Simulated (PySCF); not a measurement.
Gas-phase reaction: 2 BHCl2 + 3 H2 ⇌ 2 BH2 + 4 HCl

Computed with PySCF and rigid-rotor harmonic-oscillator thermochemistry at 1 bar. S°(298 K) at PBE0/def2-TZVP differs from the NASA 1993 table for BH2 (+14 J/mol/K); whether the harmonic model or the table's entry is off was not settled. † marks an energy on the PBE0/def2-TZVP geometry and frequencies; other levels use their own. MP2 and CCSD(T) freeze the core. Open shells (unrestricted): BH2 (multiplicity 2); the rest are closed-shell singlets. MP2 isn't extrapolated to the basis-set limit; its ΔH°(298 K) is 809.9 kJ in def2-SVP and 788.7 kJ in def2-TZVPP. CCSD(T) isn't extrapolated to the basis-set limit; its ΔH°(298 K) is 788.0 kJ in def2-SVP and 758.6 kJ in def2-TZVPP. The harmonic model lacks anharmonicity and excited electronic states, which grow with temperature; levels with a mode under 35 cm⁻¹ are left out.

ΔH° and ΔS° at 298 K: CCSD(T)/def2-SVP† 788 kJ, 208 J/K; CCSD(T)/def2-TZVPP† 759 kJ, 208 J/K; M06-2X/def2-TZVP† 796 kJ, 208 J/K; MP2/def2-TZVPP† 789 kJ, 208 J/K; PBE0/def2-QZVP† 758 kJ, 208 J/K; PBE0/def2-TZVP 774 kJ, 208 J/K.

**Question.** With the heat capacities included, give log10 K (1 bar) at 600, 1000, 1200, 1600, 1800 K from CCSD(T)/def2-SVP†, CCSD(T)/def2-TZVPP†, M06-2X/def2-TZVP†, MP2/def2-TZVPP†, PBE0/def2-QZVP†, PBE0/def2-TZVP.

**Answer.** 
| T (K) | CCSD(T)/def2-SVP† | CCSD(T)/def2-TZVPP† | M06-2X/def2-TZVP† | MP2/def2-TZVPP† | PBE0/def2-QZVP† | PBE0/def2-TZVP |
|---|---|---|---|---|---|---|
| 600 | -57.8 | -55.3 | -58.5 | -57.9 | -55.2 | -56.6 |
| 1000 | -30.6 | -29.1 | -31.0 | -30.7 | -29.1 | -29.9 |
| 1200 | -23.9 | -22.6 | -24.2 | -23.9 | -22.6 | -23.3 |
| 1600 | -15.5 | -14.6 | -15.8 | -15.5 | -14.5 | -15.1 |
| 1800 | -12.7 | -11.9 | -13.0 | -12.8 | -11.9 | -12.3 |
